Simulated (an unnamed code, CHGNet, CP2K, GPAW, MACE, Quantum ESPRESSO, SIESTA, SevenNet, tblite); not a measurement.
**Codes compared on Ge(100) slab, H on the bottom face, dimerised (64 atoms)**

Aim: run Ge(100) slab, H on the bottom face, dimerised (64 atoms) in several programs and set results side by side. A plane-wave run serves as the reference.

Main program and level: unnamed code; Kohn-Sham DFT, PBE, PAW, plane waves.

## (1) The starting structure

The cell holds 64 atoms: 48 Ge and 16 H. Its edges and angles: a = 16.003 Å, b = 8.002 Å, c = 17.956 Å, α = 90.0°, β = 90.0°, γ = 90.0°. It derives from Ge (diamond-structure). Diamond-structure Ge (a = 5.658 Å), (100) slab of 6 atomic planes, 4 x 2 surface cells, H on the broken bonds of the bottom face, 10 Å of vacuum; top atoms paired into dimers, p(2x2) buckling; displaced by a Gaussian of 0.02 Å. Then every atom was moved at random, 0.02 Å r.m.s. a Cartesian component (hydrogen 0.6 of that). Regions: slab, 48 atoms (48 Ge); hydrogen, 16 atoms (16 H). Vacuum lies along c.

## (2) Plane-wave reference

The PAW files are the set soft_2.

Input file input.yaml:

```yaml
crystal:
  lattice:
    - [16.00324, 0.0, 0.0]
    - [0.0, 8.00162, 0.0]
    - [0.0, 0.0, 17.95585]
  atoms:
    - { symbol: Ge, position: [0.12606, 0.25051, 0.32667] }
    - { symbol: Ge, position: [0.00215, 0.24699, 0.40412] }
    - { symbol: Ge, position: [1.0e-05, 0.49928, 0.48454] }
    - { symbol: Ge, position: [0.12589, 0.00659, 0.56246] }
    [... 54 atom lines left out ...]
    - { symbol: H, position: [0.62628, 0.90332, 0.27794] }
    - { symbol: H, position: [0.6306, 0.59536, 0.27841] }
    - { symbol: H, position: [0.87511, 0.09533, 0.279] }
    - { symbol: H, position: [0.87346, 0.40538, 0.27801] }
    - { symbol: H, position: [0.87516, 0.90082, 0.2818] }
    - { symbol: H, position: [0.87623, 0.59492, 0.28067] }
kpoints:
  mp_grid: { grid: [1, 1, 1] }
hamiltonian:
  xc: pbe
scf:
  occupations: { method: fermi_dirac, width: 0.05 }
output:
  forces: true
  eigenvalues: true
  populations: true
```

The run is started by

```bash
$ dft run input.yaml --threads 8 --pin off --max-ram 15872MiB --backend cpu --events-out ev --progress --plain --runs-dir out
```

Numbers of over 12 decimals in the logs are rounded to 6 here.

Log:

```text
[...]
Pseudopotentials: kind: paw
Pseudopotential: Ge, paw, valence charge 14, recommended cutoff 420 eV (normal), Ge.paw
Pseudopotential: H, paw, valence charge 1, recommended cutoff 420 eV (normal), H.paw
[... 5 lines on functional and potentials left out ...]
Crystal: 64 atoms, lattice volume = 2299.280 Å³
Basis set: ecut = 420 eV, 44931 PW (Γ), exchange–correlation on 216×108×250 points (8 copies of the dense FFT grid, shifted against one another)
Bands: 413, of which v1, the nominal top of the filled ones, is band 344 counted from 1 (343 counted from 0)
Symmetry: 1 space group operations
Space group: P1 (ITA 1), of the structure as read, at distance tolerance 1.3e-4 Å
k-points: 1
[... 5 lines on functional and potentials left out ...]
Initial density: superposition of atomic densities (neutral atoms: chi_scale 0, normalization atom), corrected by the library's trained network
Initial wavefunctions: pseudopotential atomic-orbital guess
[...]
SCF iter   1: F=—  HF=-206388.841098 eV  |F-HF|=—  |Δ(HF+E_count)|=         —  Δρ=4.16e-3  dr2=1.09e0  ethr=1.77e-3  ⟨swp⟩=6.0  Hψ=1502  notcnv=0  defer=11
preconditioner: auto → LDOS  [insulator: Δε(μ)=0.822 eV  Ē_g=21.718 eV  σ=0.050 eV  W_gap=0.51  n_scr=422 (ndim 8)  ℏωp=20.3 eV  f_vac=0.476  D(μ)=24.96/eV (n_scr^D=108)  ε∞_Penn≈1.9  β→1.0]
[...]
SCF iter  11: F=—  HF=-206388.717845 eV  |F-HF|=—  |Δ(HF+E_count)|=   2.31e-7  Δρ=2.54e-6  dr2=4.35e-7  ethr=2.97e-10  ⟨swp⟩=2.0  Hψ=655  notcnv=0  defer=56
SCF iter  12: F=-206388.717845 eV  HF=-206388.717845 eV  |F-HF|=5.01e-8  |Δ(HF+E_count)|=   2.22e-8  Δρ=1.12e-6  dr2=9.03e-8  ethr=1.45e-11  ⟨swp⟩=13.0  Hψ=1747  notcnv=0
SCF 1 converged in 12 iterations: F = -206388.717845 eV  dr2 = 9.03e-8
[...]
SCF converged after 12 iterations
Free energy (F): -206388.717845 eV
Harris-Foulkes:  -206388.717845 eV  (|F-HF|=5.01e-8)
Internal energy: -206388.506291 eV  (E = F + TS)
E sigma→0 (E₀):  -206388.612068 eV
Entropy (-TS):   -0.211554 eV (-3.306 meV/atom)
Fermi energy:    1.515332 eV
--- Per-component energies (eV) ---
[...]
Σ components = -206388.717845   (vs F -206388.717845, Δ=0.00e0)
--- Forces (eV/Å), atoms counted from 1 ---
  atom   1  Ge     0.16692129    -0.63111420     0.44903407
  atom   2  Ge    -0.29142532     0.24024980     0.22947937
  atom   3  Ge     0.20838230    -0.21425450    -0.12013717
  atom   4  Ge     0.08199550    -0.65699519     0.32629099
[...]
atom  64  H      0.04748193    -0.50387890    -0.68153057
  max |Σ_I F_I| component: 5.04e-5 eV/Å
--- Band table (eV) ---
  k-point 0: bands = ["-23.1940", "-23.1082", "-23.0789", "-23.0598", [... 397 levels ...], "6.2959", "6.4076", "6.4240", "6.4631", "6.4760", "6.5085", "6.5568", "6.6165", "6.6659", "6.6883", "6.7576", "6.8270"]
--- Löwdin populations: 64 sites ---
  site symbol       q [e]
     0     Ge     13.8068
     1     Ge     14.0185
     2     Ge     14.0033
[...]
63      H      1.0404
  spilling = 0.002418 (of n_electrons = 688.000000)
```

Elapsed: 17 s, on 8 threads of Arm Neoverse V2, shared host; peak memory 2.8 GiB; 2.1 min of CPU time.

Reading the cycles: dr2 is the Hartree energy of the density residual (eV), the measure of convergence; HF is the Harris–Foulkes estimate of the energy, which meets the free energy F at convergence.

Read from the output:

```yaml
free_energy: -206388.7178 eV
free_energy_per_atom: -3224.8237 eV/atom
scf_cycles: 12
r_m_s_force_component: 0.615 eV/Å
longest_force: 3.734 eV/Å
fermi_energy: 1.515 eV
levels_partly_filled_by_over_2_per_cent: 4
spilling_of_the_projection: 0.002418
```

Neighbours are counted within 2.93 Å (Ge-Ge), 1.89 Å (Ge-H).

Length of the force by element and coordination:

```tsv
element	coordination	atoms	mean length of the force (eV/Å)	spread	least	most
Ge	all	48	0.971	0.679	0.144	3.73
Ge	3	8	1.15	0.734	0.623	2.92
Ge	4	40	0.937	0.662	0.144	3.73
H	all	16	0.536	0.197	0.299	0.849
```

Löwdin charges by element and coordination (they lack the spilled electrons, 0.026 e an atom on average):

```tsv
element	coordination	atoms	mean charge (e)	spread	least	most
Ge	all	48	0.0495	0.0791	-0.0767	0.197
Ge	3	8	0.0288	0.0951	-0.0767	0.128
Ge	4	40	0.0536	0.0748	-0.023	0.197
H	all	16	-0.0444	0.0023	-0.0491	-0.0404
```

By region:

```tsv
region	atoms	mean length of the force (eV/Å)
slab	48	0.971
hydrogen	16	0.536
```

The levels nearest the highest filled one (over half full), pooled over k-points and spins:

```tsv
level less the highest filled one (eV)	occupation
-0.324	2.00
-0.298	2.00
-0.0996	1.83
-0.0453	1.56
-0.0276	1.43
0	1.18
0.838	0
0.900	0
0.927	0
0.966	0
1.34	0
1.47	0
```

## (3) The ladder

The programs:
- CHGNet: machine-learned potential, published weights.
- CP2K 2026.2: Gaussian basis with GTH pseudopotentials and a plane-wave density; labels give functional, basis (MOLOPT sets; SR short-range, UZH the newer set with its own potentials), grid cutoff/relative cutoff and solver (OT: orbital transformation; TRS4, TC2, SIGN: linear-scaling purification with its sparsity filter), or its built-in tight binding.
- GPAW 26.7.0: PAW with atomic orbitals (LCAO), plane waves or a real-space grid of spacing h.
- MACE: machine-learned potential, published weights.
- Quantum ESPRESSO 7.5: plane waves; labels (QE) give functional, pseudopotential set and cutoffs of waves/density.
- SIESTA 5.4.2: numerical atomic orbitals, whose automatically made sets are far from complete, with PseudoDojo norm-conserving potentials that we converted to its format (checked against plane waves on the same files for H, C, O, Si, Ge and Ca alone); labels give functional, basis size, energy shift and mesh cutoff.
- SevenNet: machine-learned potential, published weights.
- tblite 0.8.0: extended tight binding, driven from Python.

All use the same cell and atoms; the electronic-structure runs use the same k-mesh, and an electronic temperature of 580 K (0.05 eV) where levels are smeared.

Differences are against the plane-wave reference, forces as r.m.s. over components; share is that over the reference's r.m.s. force, slope the least-squares factor from reference forces to these. Total energies of different programs have different zeros and aren't compared.

```tsv
run	Δ force, r.m.s. (meV/Å)	share (%)	slope	cores	CPU time	memory (GiB)
reference	-	-	-	8	2.1 min	2.8
CHGNet 0.3.0 potential	260	42.3	1.000	1	-	-
CP2K LDA, DZVP-MOLOPT-SR, 450/50 Ry, diagonalisation	183	29.7	0.825	2	-	-
CP2K PBE+D3(BJ), DZVP-MOLOPT-SR, 450/50 Ry, diagonalisation	65.4	10.6	0.966	2	-	-
CP2K PBE, DZVP-MOLOPT-SR, 225/50 Ry, diagonalisation (coarse)	55.2	8.98	0.967	1	-	-
CP2K PBE, DZVP-MOLOPT-SR, 450/50 Ry, diagonalisation	54.7	8.89	0.966	2	-	-
CP2K PBE, DZVP-MOLOPT-SR, 450/70 Ry, diagonalisation	54.7	8.89	0.966	2	-	-
CP2K PBE, DZVP-MOLOPT-SR, 630/50 Ry, diagonalisation	54.7	8.89	0.966	2	-	-
CP2K PBE, DZVP-UZH, 450/50 Ry, diagonalisation	35.3	5.75	0.978	2	-	-
CP2K PBE, SZV-MOLOPT-SR, 450/50 Ry, diagonalisation (coarse)	327	53.1	1.129	1	-	-
CP2K PBE, TZVP-MOLOPT (SR for Ge), 450/50 Ry, diagonalisation	33.9	5.51	0.974	2	-	-
CP2K r2SCAN, SCAN potentials, DZVP-UZH(SCAN), 600/50 Ry, diagonalisation	241	39.2	0.830	4	-	-
GPAW PBE, LCAO dzp, h 0.2 Å	150	24.4	1.113	1	-	-
GPAW PBE, LCAO dzp, h 0.2 Å, other mixer settings	149	24.3	1.113	1	-	-
GPAW PBE, LCAO sz(dzp), h 0.2 Å (coarse)	595	96.7	1.362	1	-	-
GPAW PBE, plane waves 350 eV	99.0	16.1	1.053	4	-	-
MACE MP-0b3 medium potential	220	35.8	0.856	1	-	-
QE PBE, gbrv-1.5, 40/200 Ry	5.13	0.834	0.994	4	-	-
QE PBE, sssp-1.3.0-efficiency, 25/200 Ry (coarse)	11.8	1.91	0.990	4	-	-
QE PBE, sssp-1.3.0-efficiency, 45/360 Ry	6.24	1.01	0.995	4	-	-
SIESTA PBE, DZ, shift 0.01 Ry, mesh 300 Ry (coarse)	126	20.4	1.113	1	-	-
SIESTA PBE, DZP, shift 0.01 Ry, mesh 300 Ry	115	18.7	1.079	1	-	-
SIESTA PBE, SZ, shift 0.01 Ry, mesh 300 Ry (coarse)	653	106	1.510	1	-	-
SIESTA PBE, TZP, shift 0.01 Ry, mesh 300 Ry	105	17.0	1.081	1	-	-
SevenNet l3i5 potential	260	42.2	0.885	1	-	-
tblite GFN1-xTB	320	52.0	1.177	1	-	-
```

Rows marked coarse were listed beforehand as settings not expected to be converged; some can still land near the reference.

CPU time is summed over cores on a shared host, where runs went side by side, so it is rough.

Left out of this page: tblite IPEA1-xTB (killed or ended with an error).

Runs without a result: CP2K GFN1-xTB, diagonalisation (not converged, the SCF not settling); SIESTA PBE, DZP, shift 0.002 Ry, mesh 300 Ry (cut off at its time limit).

Mean charges by element (e), by run and scheme:

```tsv
run	scheme	Ge	H
reference	Löwdin	+0.05	-0.04
CP2K LDA, DZVP-MOLOPT-SR, 450/50 Ry, diagonalisation	Mulliken	-0.02	+0.06
CP2K PBE+D3(BJ), DZVP-MOLOPT-SR, 450/50 Ry, diagonalisation	Mulliken	-0.01	+0.02
CP2K PBE, DZVP-MOLOPT-SR, 450/50 Ry, diagonalisation	Mulliken	-0.01	+0.02
CP2K PBE, DZVP-MOLOPT-SR, 450/70 Ry, diagonalisation	Mulliken	-0.01	+0.02
CP2K PBE, DZVP-MOLOPT-SR, 630/50 Ry, diagonalisation	Mulliken	-0.01	+0.02
CP2K PBE, DZVP-UZH, 450/50 Ry, diagonalisation	Mulliken	+0.04	-0.11
CP2K PBE, TZVP-MOLOPT (SR for Ge), 450/50 Ry, diagonalisation	Mulliken	+0.02	-0.06
CP2K r2SCAN, SCAN potentials, DZVP-UZH(SCAN), 600/50 Ry, diagonalisation	Mulliken	+0.02	-0.06
SIESTA PBE, DZP, shift 0.01 Ry, mesh 300 Ry	Hirshfeld	+0.02	-0.07
SIESTA PBE, TZP, shift 0.01 Ry, mesh 300 Ry	Hirshfeld	+0.02	-0.07
tblite GFN1-xTB	Mulliken	+0.01	-0.04
```

The reference's Löwdin charges lack the electrons that the projection spills, 0.026 e an atom on average.

Within one program, basis, potentials and functional, energies share a zero. Each run against its twin at the usual cutoff or grid and solver:

```tsv
run	twin	Δ energy (meV/atom)	Δ force, r.m.s. (meV/Å)
CP2K PBE, DZVP-MOLOPT-SR, 225/50 Ry, diagonalisation	DZVP-MOLOPT-SR, 450/50 Ry, diagonalisation	-0.0042	5.54
CP2K PBE, DZVP-MOLOPT-SR, 450/70 Ry, diagonalisation	DZVP-MOLOPT-SR, 450/50 Ry, diagonalisation	0	0
CP2K PBE, DZVP-MOLOPT-SR, 630/50 Ry, diagonalisation	DZVP-MOLOPT-SR, 450/50 Ry, diagonalisation	-1.0e-4	0.012
GPAW PBE, LCAO dzp, h 0.2 Å, other mixer settings	LCAO dzp, h 0.2 Å	0	1.28
QE PBE, sssp-1.3.0-efficiency, 25/200 Ry	sssp-1.3.0-efficiency, 45/360 Ry	1356	13.2
```

## (4) What came out

```yaml
reference_r_m_s_force_component: 0.615 eV/Å
nearest_in_forces: QE PBE, gbrv-1.5, 40/200 Ry, 0.83 %
farthest_in_forces: SIESTA PBE, SZ, shift 0.01 Ry, mesh 300 Ry (coarse), 106 %
```

What this shows: PBE on plane waves or a grid with other potentials, cutoffs or grids, coarse settings apart, differs from the reference by 0.83 % (QE PBE, gbrv-1.5, 40/200 Ry) to 16 % (GPAW PBE, plane waves 350 eV) of the r.m.s. force; this holds the reference's own error, so differences of a few per cent don't tell which side is nearer the exact PBE result (QE's 40 Ry are 544 eV, against the reference's 420 eV). GPAW PBE, plane waves 350 eV stands apart from the other plane-wave or grid runs, so its own grid or potentials are the likelier cause. The PBE runs in local orbitals, coarse settings apart, differ by 5.5 % (CP2K PBE, TZVP-MOLOPT (SR for Ge), 450/50 Ry, diagonalisation) to 24 % (GPAW PBE, LCAO dzp, h 0.2 Å); basis, grid and potentials can all enter. Tight binding differs by 52 % (tblite GFN1-xTB); it is another model, with fitted parameters of its own, and the xTB methods hold dispersion. Machine-learned potentials differ by 36 % (MACE MP-0b3 medium potential) to 42 % (CHGNet 0.3.0 potential); they were trained on other programs' data. The reference samples few k-points for this cell, and its sampling error, which other DFT runs on the same mesh share, can be part of so large a difference. Rows with another functional or a dispersion term differ by 11 % (CP2K PBE+D3(BJ), DZVP-MOLOPT-SR, 450/50 Ry, diagonalisation) to 39 % (CP2K r2SCAN, SCAN potentials, DZVP-UZH(SCAN), 600/50 Ry, diagonalisation), which mixes the change of model with differences of basis and potentials, some of them made for another functional. Runs with settings chosen to be coarse differ by 1.9 % (QE PBE, sssp-1.3.0-efficiency, 25/200 Ry) to 106 % (SIESTA PBE, SZ, shift 0.01 Ry, mesh 300 Ry), their programs' other errors included. GPAW PBE, LCAO dzp, h 0.2 Å, other mixer settings stiffens the forces by a factor of 1.11 while following their directions (correlation 0.982). Charges hang on model, scheme and program or settings: among these rows the mean for H runs from -0.11 to +0.06 e, even in sign. In the reference: levels near the Fermi energy are neither full nor empty under the smearing, so no gap is quoted. In the reference: mean Löwdin charges: Ge +0.05, H -0.04 e. Periodic xTB results under one method name differ between programs and library versions. The potentials hold different valence shells: 688 electrons in the reference, 208 in CP2K with DZVP-UZH and 208 in GPAW; this bears on differences. GPAW's setups keep the filled d shell of Ge in the core. Machine-learned potentials mimic data converged in k, so the reference's own k-point error enters their differences. The runs have no spin polarisation, so any moments at edges, vacancies or dangling bonds can't form. The electronic-structure runs sample only Γ, in a cell whose shortest periodic width is 8 Å, which is coarse for a cell with partly filled levels.

[Also dropped from logs without a mark: logging warnings of Python, and SIESTA's first energy breakdown and zero terms.]

[Logs are printed without paths, hosts, clocks, repeated set-up lines and the standing remarks that a program may print on its own settings, such as how far it seeks lower states.]

[Hosts, paths, dates, database ids (printed as entryN), source tags and the programs' standing remarks are cut or masked in the printed files.]
